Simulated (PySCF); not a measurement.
Gas-phase reaction: 2 SiHCl3 + 2 CH3 ⇌ CH3SiHCl2 + SiH4 + CCl4

Energies from PySCF, thermal terms from the rigid-rotor harmonic-oscillator model, ideal gas at 1 bar. † marks an energy on the PBE0/def2-TZVP geometry and frequencies; other levels use their own. MP2 and CCSD(T) freeze the core. Open shells (unrestricted): CH3 (multiplicity 2); the rest are closed-shell singlets. B3LYP is the form with VWN-RPA correlation. MP2 isn't extrapolated to the basis-set limit. CCSD(T) isn't extrapolated to the basis-set limit.

```tsv
level	ΔH°(298 K), kJ
B3LYP/def2-TZVP†	(withheld)
BLYP/def2-TZVP†	234
CCSD(T)/def2-SVP†	220
MP2/def2-SVP†	(withheld)
PBE/def2-SVP	172
PBE/def2-TZVP†	204
PBE0/def2-QZVP†	241
PBE0/def2-SVP†	(withheld)
LDA/def2-TZVP†	112
ωB97X-V/def2-TZVP†	(withheld)
```

Question: What belongs in the gaps?

Answer: 
- B3LYP/def2-TZVP†, ΔH°(298 K), kJ: 252
- MP2/def2-SVP†, ΔH°(298 K), kJ: 219
- PBE0/def2-SVP†, ΔH°(298 K), kJ: 215
- ωB97X-V/def2-TZVP†, ΔH°(298 K), kJ: 219
